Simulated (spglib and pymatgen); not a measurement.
Yb3Ge8 in P-1

Space group P-1 (No. 2); a = 7.4223 Å, b = 7.5889 Å, c = 10.4716 Å, α = 69.02°, β = 69.81°, γ = 64.40°

```tsv
atom	site	symmetry	x	y	z
Yb	2i	1	0.6691	0.3191	0.3743
Yb	2i	1	0.3368	0.0919	0.7753
Yb	2i	1	0.1788	0.4375	0.2192
Ge	2i	1	0.6250	0.3583	0.0748
Ge	2i	1	0.3338	0.6924	0.3076
Ge	2i	1	0.1764	0.4510	0.5255
Ge	2i	1	0.8268	0.5535	0.0826
Ge	2i	1	0.1248	0.8722	0.0935
Ge	2i	1	0.3245	0.1067	0.4791
Ge	2i	1	0.1264	0.0322	0.3551
Ge	2i	1	0.3170	0.0940	0.0687
```

Q: How many optical modes are there at Γ, of which symmetry, and which show in IR and Raman spectra?

A: Point group -1, 22 atoms in the primitive cell, 66 modes. Γ = 33Ag + 33Au. Acoustic: 3Au. IR active: 30Au. Raman active: 33Ag. Silent: none. (Labels as in phonopy's character tables, standard setting.)

The structure is the DFT-relaxed one (GGA, GGA+U or r2SCAN) of Materials Project entry mp-570278. Worked out with spglib and pymatgen to 0.01 Å.
